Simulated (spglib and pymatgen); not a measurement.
Total pair distribution g(r) of the ideal crystal, all pairs weighted alike, broadened by a Gaussian of σ = 0.08 Å:

(r (Å), g(r)): (2.8, 0.00); (2.9, 0.17); (3.0, 2.41); (3.1, 7.06); (3.2, 4.34); (3.3, 0.56); (3.4, 0.02); (3.5, 0.00); (3.6, 0.00); (3.7, 0.00); (3.8, 0.01); (3.9, 0.35); (4.0, 2.84); (4.1, 5.43); (4.2, 2.40); (4.3, 0.24); (4.4, 0.01); (4.5, 0.00); (4.6, 0.00); (4.7, 0.00); (4.8, 0.00); (4.9, 0.01); (5.0, 0.37); (5.1, 2.03); (5.2, 2.32); (5.3, 0.56); (5.4, 0.03); (5.5, 0.01); (5.6, 0.38); (5.7, 2.72); (5.8, 4.04); (5.9, 1.26); (6.0, 0.08)

Task: Pick the candidate that matches the pair distribution.
A) YGe3, Cmcm (No. 63), a = 4.0239 Å, b = 21.0726 Å, c = 3.8946 Å, α = β = γ = 90.00°
B) YSi, Cmcm (No. 63), a = 4.2866 Å, b = 10.5676 Å, c = 3.8337 Å, α = β = γ = 90.00°
C) Y3Ge4, Cmcm (No. 63), a = 4.0723 Å, b = 10.6667 Å, c = 14.2658 Å, α = β = γ = 90.00°
D) YTe, P-6m2 (No. 187), a = b = 4.1091 Å, c = 4.0617 Å, α = β = 90.00°, γ = 120.00°

Result: D, YTe, P-6m2 (No. 187), a = b = 4.1091 Å, c = 4.0617 Å, α = β = 90.00°, γ = 120.00°

Other candidates: Y3Ge4, DFT-relaxed, Materials Project mp-17381; YSi, DFT-relaxed, Materials Project mp-9972; YGe3, DFT-relaxed, Materials Project mp-29772.

Structure: Materials Project mp-865430, relaxed with DFT. By spglib and pymatgen, symprec 0.01 Å.
